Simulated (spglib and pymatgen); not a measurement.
# TaCr₂: one structure

The cell below is in an arbitrary setting: basis, origin, orientation and order of atoms are not standard.

```
TaCr2
1.0
    1.12914    -2.92130     7.84619
   -5.31156     3.66792    -5.45027
   -0.05038    -0.74834    -4.81955
Cr Ta
4 2
Direct
  0.05643   0.75006   0.56635
  0.05643   0.75006   0.06635
  0.55643   0.25006   0.06635
  0.55643   0.75006   0.06635
  0.05643   0.12506   0.94135
  0.05643   0.37506   0.19135
```

**Question.** What is the symmetry of this crystal? Give space group, standard cell and sites.

**Answer.** Cubic, point group m-3m, Pearson symbol cF24, cubic Laves (MgCu2 type) structure; the primitive cell holds 6 atoms. Sites, in one of the equivalent choices of origin:

Space group Fd-3m, origin choice 1 (No. 227); a = b = c = 6.898 Å, α = β = γ = 90.00°

| atom | site | symmetry | x | y | z |
|---|---|---|---|---|---|
| Ta | 8b | -43m | 0.5000 | 0.5000 | 0.5000 |
| Cr | 16c | .-3m | 0.1250 | 0.1250 | 0.1250 |

Coordinates from mp-2385 of the Materials Project (computed, not measured). By spglib and pymatgen, symprec 0.01 Å.
